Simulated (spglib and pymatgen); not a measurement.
**Gd2Al6Si4Pt: one structure**

```
CELL_PARAMETERS angstrom
      2.08074     1.20131    17.01139
     -2.08074     1.20131    17.01139
      0.00000    -2.40263    17.01139
ATOMIC_POSITIONS crystal
  Gd 0.43362 0.43362 0.43362
  Gd 0.56638 0.56638 0.56638
  Al 0.68163 0.68163 0.68163
  Al 0.31837 0.31837 0.31837
  Al 0.95036 0.95036 0.95036
  Al 0.04964 0.04964 0.04964
  Al 0.18513 0.18513 0.18513
  Al 0.81487 0.81487 0.81487
  Si 0.13524 0.13524 0.13524
  Si 0.86476 0.86476 0.86476
  Si 0.73348 0.73348 0.73348
  Si 0.26652 0.26652 0.26652
  Pt 0.00000 0.00000 0.00000
```

**Question.** Give the reciprocal lattice vectors (with 2π) and the volume of the Brillouin zone.

**Answer.** rows in 1/Å:
```
 1.5098   0.8717   0.1231
-1.5098   0.8717   0.1231
 0.0000  -1.7434   0.1231
```

Zone volume 0.9722 Å⁻³.

**Question.** Reduce the Γ-centred 12×12×12 Monkhorst–Pack mesh by symmetry and time reversal: how many points are left?

**Answer.** 189 of 1728.

The structure is the DFT-relaxed one (GGA, GGA+U or r2SCAN) of Materials Project entry mp-637030. By spglib and pymatgen, symprec 0.01 Å.
